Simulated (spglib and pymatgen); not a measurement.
CaH4SO6 structure problem

Space group C2/c (No. 15); a = 6.411 Å, b = 15.086 Å, c = 5.764 Å, α = γ = 90.00°, β = 114.23°

```json
[
 {"atom": "Ca", "site": "4e", "symmetry": "2", "x": "0.0000", "y": "0.3299", "z": "0.2500"},
 {"atom": "H", "site": "8f", "symmetry": "1", "x": "0.2541", "y": "0.0067", "z": "0.4100"},
 {"atom": "H", "site": "8f", "symmetry": "1", "x": "0.2500", "y": "0.0900", "z": "0.2424"},
 {"atom": "S", "site": "4e", "symmetry": "2", "x": "0.0000", "y": "0.1714", "z": "0.7500"},
 {"atom": "O", "site": "8f", "symmetry": "1", "x": "0.3025", "y": "0.3845", "z": "0.0842"},
 {"atom": "O", "site": "8f", "symmetry": "1", "x": "0.0859", "y": "0.2276", "z": "0.5952"},
 {"atom": "O", "site": "8f", "symmetry": "1", "x": "0.2928", "y": "0.0700", "z": "0.4191"}
]
```

List the spots of the zero-order Laue zone for the beam along [110].

one of each Friedel pair, out to 0.66 1/Å (kinematic intensities, thin crystal, no double diffraction; above 0.5 % of the strongest):

```json
[
 {"hkl": "1 -1 0", "g (1/Å)": "0.183", "d (Å)": "5.451", "I (%)": "0.6"},
 {"hkl": "1 -1 1", "g (1/Å)": "0.311", "d (Å)": "3.218", "I (%)": "5.6"},
 {"hkl": "2 -2 -1", "g (1/Å)": "0.343", "d (Å)": "2.919", "I (%)": "100"},
 {"hkl": "1 -1 -2", "g (1/Å)": "0.354", "d (Å)": "2.828", "I (%)": "21"},
 {"hkl": "2 -2 0", "g (1/Å)": "0.367", "d (Å)": "2.725", "I (%)": "80"},
 {"hkl": "002", "g (1/Å)": "0.380", "d (Å)": "2.628", "I (%)": "11"},
 {"hkl": "2 -2 1", "g (1/Å)": "0.474", "d (Å)": "2.112", "I (%)": "14"},
 {"hkl": "1 -1 2", "g (1/Å)": "0.482", "d (Å)": "2.077", "I (%)": "20"},
 {"hkl": "3 -3 -1", "g (1/Å)": "0.509", "d (Å)": "1.965", "I (%)": "0.6"},
 {"hkl": "1 -1 -3", "g (1/Å)": "0.528", "d (Å)": "1.892", "I (%)": "13"},
 {"hkl": "2 -2 -3", "g (1/Å)": "0.548", "d (Å)": "1.825", "I (%)": "20"},
 {"hkl": "3 -3 0", "g (1/Å)": "0.550", "d (Å)": "1.817", "I (%)": "4.7"},
 {"hkl": "2 -2 2", "g (1/Å)": "0.621", "d (Å)": "1.609", "I (%)": "6.4"},
 {"hkl": "3 -3 -3", "g (1/Å)": "0.623", "d (Å)": "1.605", "I (%)": "11"},
 {"hkl": "3 -3 1", "g (1/Å)": "0.647", "d (Å)": "1.544", "I (%)": "13"},
 {"hkl": "1 -1 3", "g (1/Å)": "0.663", "d (Å)": "1.508", "I (%)": "7.0"}
]
```

Coordinates from mp-23690 of the Materials Project (computed, not measured). (spglib and pymatgen; tolerance 0.01 Å.)
